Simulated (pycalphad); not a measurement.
**Effect of Zr content in Al-Zr**

CALPHAD calculation (pycalphad, COST 507 light-alloy database (1999)), 1 atm. These are 1990s assessments: newer ones move some temperatures and phases. Phase fractions are per mole of atoms.

```tsv
alloy	liquidus (K)	first solid	solidus (K)	phases at 650 K
Al-10.8Zr (at.%)	1773	AL3ZR	934	FCC_A1 0.57, AL3ZR 0.43
Al-21.6Zr (at.%)	1886	AL3ZR	934	AL3ZR 0.86, FCC_A1 0.14
Al-32.4Zr (at.%)	1906	AL2ZR	1888	AL2ZR 0.89, AL3ZR 0.11
Al-43.2Zr (at.%)	1863	AL3ZR2	1765	AL3ZR2 0.68, ALZR 0.32
Al-64.8Zr (at.%)	(withheld)	(withheld)	(withheld)	(withheld)
```

**Question.** Some entries are withheld; supply them.

**Answer.** 
- Al-64.8Zr (at.%), liquidus (K): 1709
- Al-64.8Zr (at.%), first solid: AL4ZR5
- Al-64.8Zr (at.%), solidus (K): 1649
- Al-64.8Zr (at.%), phases at 650 K: ALZR2 0.72, AL2ZR3 0.28

Database names, with the compositions (at.%) that they take in these runs: AL3ZR: Al 75 Zr 25; AL2ZR: Al 67 Zr 33; AL3ZR2: Al 60 Zr 40; AL4ZR5: Zr 56 Al 44; ALZR: Al 50 Zr 50; ALZR2: Zr 67 Al 33; AL2ZR3: Zr 60 Al 40. FCC_A1 is fcc.
